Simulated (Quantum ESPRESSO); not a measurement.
```
Ba2FN
1.0
    2.01082     1.16095     6.67510
   -2.01082     1.16095     6.67510
    0.00000    -2.32189     6.67510
Ba N F
2 1 1
Cartesian
  0.00000   0.00000  15.17196
  0.00000   0.00000   4.85335
  0.00000   0.00000  10.01265
  0.00000   0.00000   0.00000
```
The cell comes from the Materials Project (a computed structure). It is Ba2NF in R-3m; whether this form has been observed was not checked. Stability against distortions was not tested.

A lattice sum over point charges, one formal value an element (Ba +2, N -3, F -1), with no Sternheimer factor, costs far less than a self-consistent run. Taken along the main axis of each site's self-consistent tensor, it gives:

| site | V along that axis, point charges (a.u.) |
|---|---|
| Ba (atoms 1, 2) | 0.005 |
| N (atom 3) | 0.013 |
| F (atom 4) | -0.011 |

Problem. How do the values of the PAW reconstruction of the field gradient on a scalar-relativistic PBE ground state (a modified build of Quantum ESPRESSO, JTH datasets) compare?

Solution. 
| site | Vzz, PAW (a.u.) | PAW over point charges |
|---|---|---|
| Ba | 0.396 | 85 |
| N | 0.047 | 3.7 |
| F | -0.040 | 3.6 |
  Cores are frozen. Against all-electron runs on small test molecules, this scheme's |Vzz| missed by under 1 % on N, −6 to +4 % (−29 % in KF) on F. Ba had no test against all-electron runs. Spin–orbit coupling is left out, a limit on Ba.
